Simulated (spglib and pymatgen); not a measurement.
La2Ge4Pd3Pt: tetragonal, a = 4.4469 Å, b = 4.4469 Å, c = 10.1975 Å, α = 90.00°, β = 90.00°, γ = 90.00°.

Task: Give the spacings of the planes (302) and (2 1 -1) and the angle between them.

Result: d(302) = 1.423 Å, d(2 1 -1) = 1.952 Å, angle between normals 37.9°; both lie in the zone [-2 7 3].

Task: Compute d for (1 0 -1) and (3 3 -2) and their interplanar angle.

Result: d(1 0 -1) = 4.076 Å, d(3 3 -2) = 1.027 Å, angle between normals 44.3°; both lie in the zone [3 -1 3].

Task: Give the spacings of the planes (301) and (010) and the angle between them.

Result: d(301) = 1.467 Å, d(010) = 4.447 Å, angle between normals 90.0°; both lie in the zone [-1 0 3].

Coordinates from mp-1223497 of the Materials Project (computed, not measured). Worked out with spglib and pymatgen to 0.01 Å.
